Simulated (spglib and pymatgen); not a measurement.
**Na2ZnCl4: a form to analyse**

This cell was written in a non-standard basis with a shifted origin.

```xyz
28
Lattice="0.0000 7.9824 0.0000 13.6434 0.0000 0.0000 13.6434 0.0000 -6.3744" Properties=species:S:1:pos:R:3 pbc="T T T"
Cl    10.6261     1.4810    -4.3913
Cl    17.8410     5.4722    -4.3673
Cl    14.3345     3.2875    -4.2145
Cl    21.1562     7.6569    -4.3467
Cl     5.2044     7.2787    -1.1595
Cl    21.1562     3.2875    -4.3467
Cl    12.0261     3.6657    -1.0273
Cl    15.7345     5.4722    -1.2041
Cl     5.2044     3.6657    -1.1595
Cl    12.0261     7.2787    -1.0273
Cl    15.3413     1.4810    -1.0067
Cl     8.9128     5.4722    -0.9827
Cl    14.3345     7.6569    -4.2145
Cl     8.5196     1.4810    -1.1801
Cl    11.0193     5.4722    -4.1939
Cl    17.4478     1.4810    -4.1699
Na     9.7695     3.4766    -2.6870
Na     6.0938     1.4810    -2.6511
Na    13.4451     5.4722    -2.7230
Na    16.5912     3.4766    -5.8742
Na    20.2668     5.4722    -5.8383
Na    12.9155     1.4810    -5.9102
Na     9.7695     7.4678    -2.6870
Na    16.5912     7.4678    -5.8742
Zn    22.1669     1.4810    -5.3103
Zn    17.8371     5.4722    -2.1231
Zn    15.3452     1.4810    -3.2509
Zn    11.0154     5.4722    -0.0637
```

Task: What is the symmetry of this crystal? Give space group, standard cell and sites.

Result: Orthorhombic, point group mmm, Pearson symbol oP28; the primitive cell holds 28 atoms. Sites, in one of the equivalent choices of origin:

Space group Pnma (No. 62); a = 13.6434 Å, b = 7.9824 Å, c = 6.3744 Å, α = 90.00°, β = 90.00°, γ = 90.00°

| atom | site | symmetry | x | y | z |
|---|---|---|---|---|---|
| Na | 4a | -1 | 0.0000 | 0.0000 | 0.0000 |
| Na | 4c | .m. | 0.2306 | 0.7500 | 0.4944 |
| Zn | 4c | .m. | 0.0913 | 0.2500 | 0.4115 |
| Cl | 4c | .m. | 0.0916 | 0.2500 | 0.7636 |
| Cl | 4c | .m. | 0.4372 | 0.2500 | 0.2326 |
| Cl | 8d | 1 | 0.1654 | 0.0237 | 0.2604 |

The structure is the DFT-relaxed one (GGA, GGA+U or r2SCAN) of Materials Project entry mp-616461. (spglib and pymatgen; tolerance 0.01 Å.)
